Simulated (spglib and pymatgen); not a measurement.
Simulated powder pattern, Co Kα, λ = 1.79026 Å (kinematic, ideal powder, no thermal factors, no anomalous dispersion; the 14 strongest lines at most, above 1 %, up to 2θ = 90°):

```csv
2θ (°),I/Imax (%)
15.29,14
33.82,100
34.84,79
46.43,11
47.03,18
47.21,34
50.09,50
59.84,16
61.82,37
71.15,19
73.56,15
83.46,8.3
84.04,13
85.67,9.4
```

Problem. To which candidate does the pattern belong?
A. RbFeS2, Immm (No. 71), a = 5.3493 Å, b = 6.8121 Å, c = 11.5308 Å, α = β = γ = 90.00°
B. RbFe2S3, Cmcm (No. 63), a = 9.2251 Å, b = 11.4578 Å, c = 5.4839 Å, α = β = γ = 90.00°
C. Rb2FeF4, I4/mmm (No. 139), a = b = 4.2287 Å, c = 13.4610 Å, α = β = γ = 90.00°
D. Rb(FeAs)2, I4/mmm (No. 139), a = b = 3.6381 Å, c = 15.4226 Å, α = β = γ = 90.00°

Solution. C, Rb2FeF4, I4/mmm (No. 139), a = b = 4.2287 Å, c = 13.4610 Å, α = β = γ = 90.00°

Other candidates: RbFeS2, DFT-relaxed, Materials Project mp-1078517; Rb(FeAs)2, DFT-relaxed, Materials Project mp-975359; RbFe2S3, DFT-relaxed, Materials Project mp-3787.

Structure: Materials Project mp-1206640, relaxed with DFT. By spglib and pymatgen, symprec 0.01 Å.
